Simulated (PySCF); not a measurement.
Gas-phase reaction: GeI₄ + GeCl₄ + 4 CCl₃ → 2 GeI₂ + 4 CCl₄

Computed with PySCF and rigid-rotor harmonic-oscillator thermochemistry at 1 bar. † marks an energy on the PBE0/def2-TZVP geometry and frequencies; other levels use their own. MP2 and CCSD(T) freeze the core. Open shells (unrestricted): CCl₃ (multiplicity 2); the rest are closed-shell singlets. B3LYP is the form with VWN-RPA correlation. I: scalar-relativistic def2 core potential, no spin-orbit coupling. Ge: all electrons, no relativistic terms. MP2 isn't extrapolated to the basis-set limit; its ΔH°(298 K) is 33.4 kJ in def2-SVP and 39.9 kJ in def2-TZVPP. CCSD(T) isn't extrapolated to the basis-set limit. The harmonic model lacks anharmonicity and excited electronic states, which grow with temperature; levels with a mode under 35 cm⁻¹ are left out. Soft modes under 120 cm⁻¹ make the harmonic entropy rough for GeI₄, GeI₂.

```
level              ΔE electronic, kJ  ΔH°(298 K), kJ  ΔS°(298 K), J/K  ΔG°(1200 K), kJ
-----------------  -----------------  --------------  ---------------  ---------------
B3LYP/def2-TZVP†                  60              62              -79              160
BLYP/def2-TZVP†                   18              20              -79              117
CCSD(T)/def2-SVP†                 45              47              -79              145
HF/def2-TZVP†                    327             329              -79              426
MP2/def2-TZVPP†                   38              40              -79              138
PBE0/def2-QZVP†                   91              93              -79              191
PBE0/def2-SVP†                    66              68              -79              166
PBE0/def2-TZVP                    90              92              -79              190
LDA/def2-TZVP†                   -35             -33              -79               64
```
ΔH° is lowest at LDA/def2-TZVP† and highest at HF/def2-TZVP†. No reference value is set beside these.
